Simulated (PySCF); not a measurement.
Gas-phase reaction: BCl + H2 ⇌ BH2 + Cl

Method: PySCF energies plus ideal-gas RRHO corrections (1 bar). The comparison is the NASA 1993 polynomial table, which mixes measured and estimated data. After a fit of one offset per element over all species, the range-separated, M06-2X, PBE0/def2-QZVP and CCSD(T)/def2-TZVPP enthalpies, where run, lie to one side of the table for BCl (+35 kJ/mol), BH2 (+121 kJ/mol): a fault of the table's entry, another state or a shared error of the levels is possible; this was not checked at source. † marks an energy on the PBE0/def2-TZVP geometry and frequencies. CCSD(T) freezes the core. Open shells (unrestricted): BH2 (multiplicity 2), Cl (multiplicity 2); the rest are closed-shell singlets. Spin-orbit splitting is ignored; it lowers the true energy and changes the entropy of Cl. For this reaction the table lies outside the span of B3LYP, CCSD(T), M06-2X, MP2, PBE0, r2SCAN, ωB97M-V, ωB97X-V in their largest bases here; which side is off was not settled. CCSD(T) isn't extrapolated to the basis-set limit. The table's entry may be an old estimate for BCl, BH2 (not checked at source).

```tsv
level	ΔH°(298 K), kJ
table	180.7
CCSD(T)/def2-TZVPP†	…
M06-2X/def2-TZVP†	…
PBE0/def2-QZVP†	234.7
PBE0/def2-SVP†	…
r2SCAN/def2-TZVP†	236.0
```

**Question.** Complete the blanks.

**Answer.** 
- CCSD(T)/def2-TZVPP†, ΔH°(298 K), kJ: 258.3
- M06-2X/def2-TZVP†, ΔH°(298 K), kJ: 251.2
- PBE0/def2-SVP†, ΔH°(298 K), kJ: 229.9
